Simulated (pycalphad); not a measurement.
Source of the numbers: pycalphad with the COST 507 light-alloy database (1999); pressure 1 atm. These are 1990s assessments: newer ones move some temperatures and phases. Phase fractions are per mole of atoms.

**Question.** Compare equilibrium and Scheil-Gulliver solidification of Al-72.65Zn (wt.%).

**Answer.** Both start at the liquidus, 509 °C. In full equilibrium the last liquid goes at 423 °C (range 86 K), and at 377 °C the alloy holds FCC_A1. With no diffusion in the solid (Scheil-Gulliver, steps of 2 K) the liquid lasts to an invariant point at 381 °C (range 128 K), where the last 0.31 of it freezes; the solid then holds FCC_A1 0.78, HCP_ZN 0.22.

```json
[
 {"last step ahead of the change, T (°C)": "509", "liquid left there": "1.00", "liquid composition there (wt.%)": "72.7 Zn", "solids forming below it": "FCC_A1"},
 {"last step ahead of the change, T (°C)": "381", "liquid left there": "0.31", "liquid composition there (wt.%)": "94.8 Zn", "solids forming below it": "FCC_A1 + HCP_ZN"}
]
```
Solids once formed stay as they are in this model, so peritectic reactions do not proceed; the changes are located to one step.

FCC_A1 is fcc; HCP_ZN is hcp (Zn).
